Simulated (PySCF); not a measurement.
Gas-phase reaction: 3 WO2Cl2 = WCl6 + 2 WO3

Method: PySCF energies plus ideal-gas RRHO corrections (1 bar). † marks an energy on the PBE0/def2-TZVP geometry and frequencies. MP2 freezes the core. All species are closed-shell singlets. B3LYP is the form with VWN-RPA correlation. W: scalar-relativistic def2 core potential, no spin-orbit coupling. MP2 isn't extrapolated to the basis-set limit; its ΔH°(298 K) is 806.1 kJ in def2-SVP and 809.9 kJ in def2-TZVPP. The harmonic model lacks anharmonicity and excited electronic states, which grow with temperature; levels with a mode under 35 cm⁻¹ are left out. Soft modes under 120 cm⁻¹ make the harmonic entropy rough for WO2Cl2, WCl6.

ΔH° and ΔS° at 298 K: B3LYP/def2-TZVP† 780 kJ, -35 J/K; MP2/def2-SVP† 806 kJ, -35 J/K; PBE/def2-TZVP† 717 kJ, -35 J/K; PBE0/def2-QZVP† 775 kJ, -35 J/K; PBE0/def2-SVP† 753 kJ, -35 J/K.

Task: With the heat capacities included, give log10 K (1 bar) at 500, 800, 1000, 1400, 1800 K from B3LYP/def2-TZVP†, MP2/def2-SVP†, PBE/def2-TZVP†, PBE0/def2-QZVP†, PBE0/def2-SVP†.

Result: 
```
T (K)  B3LYP/def2-TZVP†  MP2/def2-SVP†  PBE/def2-TZVP†  PBE0/def2-QZVP†  PBE0/def2-SVP†
-----  ----------------  -------------  --------------  ---------------  --------------
500               -83.3          -86.0           -76.7            -82.8           -80.5
800               -52.7          -54.4           -48.6            -52.4           -50.9
1000              -42.5          -43.9           -39.2            -42.3           -41.1
1400              -30.8          -31.8           -28.5            -30.7           -29.8
1800              -24.4          -25.1           -22.5            -24.2           -23.6
```
